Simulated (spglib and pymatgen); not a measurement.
```
CELL_PARAMETERS angstrom
      5.94465     0.00000     0.00000
      0.00000    11.49862     0.00000
      0.00000     0.00000     3.55193
ATOMIC_POSITIONS crystal
  Dy 0.12864 0.65000 0.00000
  Dy 0.87136 0.35000 0.00000
  Dy 0.62864 0.85000 0.00000
  Dy 0.37136 0.15000 0.00000
  B  0.47602 0.69141 0.50000
  B  0.52398 0.30859 0.50000
  B  0.97602 0.80859 0.50000
  B  0.02398 0.19141 0.50000
  B  0.28856 0.81475 0.50000
  B  0.71144 0.18525 0.50000
  B  0.78856 0.68525 0.50000
  B  0.21144 0.31475 0.50000
  B  0.36349 0.96977 0.50000
  B  0.63651 0.03023 0.50000
  B  0.86349 0.53023 0.50000
  B  0.13651 0.46977 0.50000
  B  0.38807 0.54663 0.50000
  B  0.61193 0.45337 0.50000
  B  0.88807 0.95337 0.50000
  B  0.11193 0.04663 0.50000
  Ru 0.14015 0.90749 0.00000
  Ru 0.85985 0.09251 0.00000
  Ru 0.64015 0.59251 0.00000
  Ru 0.35985 0.40749 0.00000
```

Task: Write the same structure as an XYZ file.

Result: 
```xyz
24
Lattice="5.9447 0.0000 0.0000 0.0000 11.4986 0.0000 0.0000 0.0000 3.5519" Properties=species:S:1:pos:R:3 pbc="T T T"
Dy     0.7647     7.4741     0.0000
Dy     5.1799     4.0245     0.0000
Dy     3.7370     9.7738     0.0000
Dy     2.2076     1.7248     0.0000
B      2.8298     7.9503     1.7760
B      3.1149     3.5484     1.7760
B      5.8021     9.2977     1.7760
B      0.1426     2.2010     1.7760
B      1.7154     9.3685     1.7760
B      4.2293     2.1301     1.7760
B      4.6877     7.8794     1.7760
B      1.2569     3.6192     1.7760
B      2.1608    11.1510     1.7760
B      3.7838     0.3476     1.7760
B      5.1331     6.0969     1.7760
B      0.8115     5.4017     1.7760
B      2.3069     6.2855     1.7760
B      3.6377     5.2131     1.7760
B      5.2793    10.9624     1.7760
B      0.6654     0.5362     1.7760
Ru     0.8331    10.4349     0.0000
Ru     5.1115     1.0637     0.0000
Ru     3.8055     6.8130     0.0000
Ru     2.1392     4.6856     0.0000
```

Coordinates from mp-984836 of the Materials Project (computed, not measured). (spglib and pymatgen; tolerance 0.01 Å.)
